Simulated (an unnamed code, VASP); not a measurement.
# TaCd3: VASP beside the unnamed code

One calculation is typed for both programs; each brings its own data sets. How far apart do they land? The cell is generated by rule, not measured, and may not be a known phase. The cell is taken from a series of runs on this material, whose earlier steps may have relaxed, scaled, displaced or heated it; both programs get it as it stands.

Program: the unnamed code. Level of theory: plane waves, with VASP 6.6.1 beside it; r2SCAN. Results are calculated unless marked as measured.

The structure was built from a prototype and need not be the compound's stable phase.

## 1. Starting point

Symmetry: Pm-3m, No. 221, cubic system. The conventional cell has a = 4.257 Å, b = 4.257 Å, c = 4.257 Å, α = 90.00°, β = 90.00°, γ = 90.00°. Nearest to Ta lie 12 Cd at 3.01 Å. Nearest to Cd lie 4 Ta at 3.01 Å and 8 Cd at 3.01 Å. Farther neighbours are not listed.

## 2. The unnamed code: relaxation of cell and atoms, r2SCAN, pair 1

The unnamed code runs on its default PAW (the set named soft_2) files.

The relaxed volume is the usual yardstick between codes: in a stiff, nearly cubic crystal its relative difference is about their pressure difference at one cell divided by the bulk modulus.

input.yaml

```yaml
crystal:
  lattice:
    - [4.25664, 0.0, 0.0]
    - [0.0, 4.25664, 0.0]
    - [0.0, 0.0, 4.25664]
  atoms:
    - { symbol: Ta, position: [0.0, 0.0, 0.0] }
    - { symbol: Cd, position: [0.0, 0.5, 0.5] }
    - { symbol: Cd, position: [0.5, 0.0, 0.5] }
    - { symbol: Cd, position: [0.5, 0.5, 0.0] }
kpoints:
  mp_grid: { grid: [8, 8, 8] }
hamiltonian:
  xc: r2scan
scf:
  occupations: { method: gaussian, width: 0.1 }
output:
  forces: true
  stress: true
  eigenvalues: true
relax:
  adjacent_minimum: "off"
  f_tol: 0.005
  max_steps: 80
  cell: { stress_tol: 0.05 }
```

On the command line:

```console
$ dft run input.yaml --threads 8 --pin off --max-ram 14336MiB --backend cpu --events-out ev --progress --plain --runs-dir out
```

Numbers of over 12 decimals in the logs are rounded to 6 here.

The program printed:

```text
Engine: dft, aarch64-unknown-linux-gnu
Pseudopotentials: kind: paw
Pseudopotential: Ta, paw, valence charge 13, recommended cutoff 500 eV (meta_gga), Ta.paw
Pseudopotential: Cd, paw, valence charge 20, recommended cutoff 500 eV (meta_gga), Cd.paw
Functional definition: r2SCAN
  parameter k0 = 0.174
  parameter k1 = 0.065
  parameter a1 = 4.9479
  exchange = r2scan_x(k0 = k0, k1 = k1, a1 = a1)
  correlation = r2scan_c
Crystal: 4 atoms, lattice volume = 77.126 Å³
Basis set: ecut = 500 eV, 1935 PW (Γ), exchange–correlation on 128×128×128 points (64 copies of the dense FFT grid, shifted against one another)
Bands: 44, of which v1, the nominal top of the filled ones, is band 37 counted from 1 (36 counted from 0)
Symmetry: 48 space group operations
Space group: Pm-3m (ITA 221), of the structure as read, at distance tolerance 4.3e-5 Å
k-points: 35 of 512
Non-local potential: Ta, projectors of the file, l = 0: 3, l = 1: 2, l = 2: 2, l = 3: 1
Non-local potential: Cd, projectors of the file, l = 0: 3, l = 1: 2, l = 2: 2, l = 3: 1
PAW form: soft (Blöchl's): semilocal exchange-correlation on the pseudo side does not see the compensation charge
PAW frozen core: Ta, regenerated for the run's functional (the file was generated under x = pbe(κ = 0.804, μ = 0.219515), c = pbe(β = 0.066725))
PAW frozen core: Cd, regenerated for the run's functional (the file was generated under x = pbe(κ = 0.804, μ = 0.219515), c = pbe(β = 0.066725))
PAW one-centre angular grid: Ta, 590 points (default); XC on 160 Gauss nodes
PAW one-centre angular grid: Cd, 590 points (default); XC on 160 Gauss nodes
Initial density: superposition of atomic densities (neutral atoms: chi_scale 0, normalization atom), corrected by the library's trained network
Initial wavefunctions: pseudopotential atomic-orbital guess
Functional: x = r2scan, c = r2scan; τ floored in thin density (d = 2e-4 eV/Å³)
SCF iter   1: F=—  HF=-34747.759077 eV  |F-HF|=—  |Δ(HF+E_count)|=         —  Δρ=6.72e-3  dr2=3.16e-2  dr2_τ=2.99e-2  ethr=1.77e-3  ⟨swp⟩=6.2  Hψ=5203  notcnv=0
preconditioner: auto → Kerker (q_TF=auto, 2.703 Å⁻¹)  [metal: Δε(μ)=0.017 eV  Ē_g=11.427 eV  σ=0.100 eV  W_gap=0.09  n_scr=26 (ndim 8)  ℏωp=27.1 eV  f_vac=0.000  D(μ)=1.69/eV (n_scr^D=6)]
SCF iter   2: F=—  HF=-34747.782581 eV  |F-HF|=—  |Δ(HF+E_count)|=   2.35e-2  Δρ=4.11e-3  dr2=1.11e-2  dr2_τ=1.14e-3  ethr=4.33e-5  ⟨swp⟩=2.2  Hψ=2200  notcnv=0  defer=2
SCF iter   3: F=—  HF=-34747.782558 eV  |F-HF|=—  |Δ(HF+E_count)|=   2.25e-5  Δρ=8.53e-4  dr2=9.73e-4  dr2_τ=8.92e-5  ethr=1.52e-5  ⟨swp⟩=2.0  Hψ=2133  notcnv=0  defer=2
SCF iter   4: F=—  HF=-34747.782779 eV  |F-HF|=—  |Δ(HF+E_count)|=   2.20e-4  Δρ=3.46e-4  dr2=2.45e-4  dr2_τ=9.92e-6  ethr=1.33e-6  ⟨swp⟩=2.1  Hψ=1711  notcnv=0  defer=2
SCF iter   5: F=—  HF=-34747.782794 eV  |F-HF|=—  |Δ(HF+E_count)|=   1.50e-5  Δρ=9.09e-5  dr2=8.08e-6  dr2_τ=1.78e-6  ethr=3.36e-7  ⟨swp⟩=2.0  Hψ=2120  notcnv=0  defer=2
SCF iter   6: F=—  HF=-34747.782803 eV  |F-HF|=—  |Δ(HF+E_count)|=   9.35e-6  Δρ=3.29e-5  dr2=6.33e-7  dr2_τ=8.73e-8  ethr=1.11e-8  ⟨swp⟩=2.0  Hψ=2296  notcnv=0  defer=2
SCF iter   7: F=-34747.782804 eV  HF=-34747.782804 eV  |F-HF|=1.17e-8  |Δ(HF+E_count)|=   2.96e-7  Δρ=8.87e-6  dr2=6.14e-8  dr2_τ=3.13e-9  ethr=1.37e-10  ⟨swp⟩=8.6  Hψ=6217  notcnv=0
SCF 1 converged in 7 iterations: F = -34747.782804 eV  dr2 = 6.14e-8
  greatest PAW one-centre occupation: 1.001 electrons in one spin orbital (limit 2), on the Cd atom at site 3 (counted from 0), in its partial waves of l = 0
relax step   1: F+E_penalty+E_count = -34747.78280351 eV  Δ(F+E_penalty+E_count) = +0.000e0 eV  max|allowed force component| = 3.639e-28 eV/Å  Δτ_max = 0.0000 Å  P = +0.111 GPa  Ω = 77.126 Å³  (7 SCF iters, dr2 threshold 1.00e-7 eV, accepted)
[...]
relax step   2: F+E_penalty+E_count = -34747.78262955 eV  Δ(F+E_penalty+E_count) = +1.740e-4 eV  max|allowed force component| = 4.575e-29 eV/Å  Δτ_max = 0.0000 Å  P = -0.172 GPa  Ω = 77.322 Å³  energy of the carried Pulay correction = -1.363e-4 eV  (6 SCF iters, dr2 threshold 3.07e-8 eV, rejected (line search))
[...]
relax step   3: F+E_penalty+E_count = -34747.78277675 eV  Δ(F+E_penalty+E_count) = +2.676e-5 eV  max|allowed force component| = 1.019e-29 eV/Å  Δτ_max = 0.0000 Å  P = -0.000 GPa  Ω = 77.203 Å³  energy of the carried Pulay correction = -5.332e-5 eV  (8 SCF iters, accepted)
[...]
relax step   4: F+E_penalty+E_count = -34747.78282579 eV  Δ(F+E_penalty+E_count) = -4.904e-5 eV  max|allowed force component| = 3.425e-29 eV/Å  Δτ_max = 0.0000 Å  P = +0.000 GPa  Ω = 77.203 Å³  stress off target by 3.97e-4 GPa  SCF on the basis re-selected at this cell (its energy is not comparable with the rows above)  (4 SCF iters)
basis re-selected at this cell: Δ(F+E_penalty+E_count) = -4.904e-5 eV, ΔP = +0.000 GPa vs the last step (what re-selecting the basis moved, of the pressure what is left beyond the Pulay correction that the steps carried, after the strain that the cell walked since its last selection, with what the two solves' SCF thresholds leave and, on support functions, any second-order correction that the steps lacked; it is no m [...]
SCF converged after 4 iterations
Free energy (F): -34747.782826 eV
Harris-Foulkes:  -34747.782826 eV  (|F-HF|=1.38e-10)
Internal energy: -34747.774384 eV  (E = F + TS)
E sigma→0 (E₀):  -34747.778605 eV
Entropy (-TS):   -0.008441 eV (-2.110 meV/atom)
Fermi energy:    16.531282 eV
--- Per-component energies (eV) ---
  E_band       = -1261.845954
  E_kinetic    = 1883.276924
  E_local      = -9086.586392  (includes V_loc(G=0)·N_el)
  E_nonlocal   = 109.892414
  E_hartree    = 4261.030944
  E_xc         = -712.639310
  E_vxc        = -965.850137  (∫ρ·V_xc dr)
  E_paw        = -20732.020665  (= ΣΔE_a)
  E_vpaw       = -1788.930363  (= ΣTr[D̂ρ^β])
  E_aug_tail   = 0.000106  (compensation charges beyond the density's cutoff)
  E_vtau       = 64.289463  (kinetic-family band-sum trace: ∫τ·v_τ [+ j·A + Jᵃ·Aᵃ] dr)
  E_ewald      = -10468.277813
  E_core_change = -2.450592  (= ΣΔE_core)
  E_smearing   = -0.008441  (= −TS)
  E_closure    = -0.000000  (closes the sum)
  Σ components = -34747.782826   (vs F -34747.782826, Δ=0.00e0)
--- Forces (eV/Å), atoms counted from 1 ---
  atom   1  Ta     0.00000000    -0.00000000    -0.00000000
  atom   2  Cd     0.00000000     0.00000000     0.00000000
  atom   3  Cd    -0.00000000     0.00000000     0.00000000
  atom   4  Cd    -0.00000000     0.00000000     0.00000000
  max |Σ_I F_I| component: 6.49e-29 eV/Å
--- Stress (GPa, compression-positive) ---
        0.000397       0.000000      -0.000000
        0.000000       0.000397      -0.000000
       -0.000000      -0.000000       0.000397
  P = ⅓ Tr σ = 0.0004 GPa (0.004 kbar)
--- Band table (eV; the first three rows and the last of 35) ---
  k-point 0: bands = [... 33 lower, 15.6151, 16.5406, 16.5406, 16.5406, 18.0713, 18.0713, 18.0713, 21.3409, ... 3 higher]
  k-point 1: bands = [... 33 lower, 15.6350, 16.3606, 16.3606, 16.9271, 18.0564, 18.3484, 18.3484, 21.7438, ... 3 higher]
  k-point 2: bands = [... 33 lower, 15.6892, 16.0088, 16.0088, 17.3171, 18.0207, 19.0374, 19.0374, 21.0392, ... 3 higher]
  k-point 34: bands = [... 33 lower, 13.9684, 14.3072, 14.8999, 14.8999, 14.8999, 18.6211, 18.6211, 18.6484, ... 3 higher]
--- Relaxed structure (3 steps of the walk, 2 accepted, 1 SCFs on fresh bases) ---
  F+E_penalty+E_count = -34747.78282579 eV   max|allowed force component| = 3.425e-29 eV/Å   (the final SCF, on the basis selected at the relaxed cell)
  cell:  # Å, volume = 77.2026 Å³
    - [4.258048, 0, 0]
    - [0, 4.258048, 0]
    - [0, 0, 4.258048]
  atoms:
    - { symbol: Ta, position: [0, 0, 0] }
    - { symbol: Cd, position: [0, 0.5, 0.5] }
    - { symbol: Cd, position: [0.5, 0, 0.5] }
    - { symbol: Cd, position: [0.5, 0.5, 0] }
```

Elapsed: 7.6 s, on 8 threads of Arm Neoverse V1, shared host; peak memory 0.7 GiB.

In the SCF lines HF is the Harris–Foulkes energy and dr2 the Hartree energy of the density residual, in eV; the loop may stop once dr2 is under the threshold and the program's other checks hold. Hψ counts applications of the Hamiltonian.

(Continued in part 2 of 2.)

[Lines on the potential files, build, host, timing and source positions are cut from VASP's logs without a mark.]

[Logs are printed without paths, hosts, clocks, repeated set-up lines and the standing remarks that a program may print on its own settings, such as how far it seeks lower states.]

[Hosts, paths, dates, database ids (printed as entryN), source tags and the programs' standing remarks are cut or masked in the printed files.]

[VASP runs that did not converge can be left out without a line of their own.]
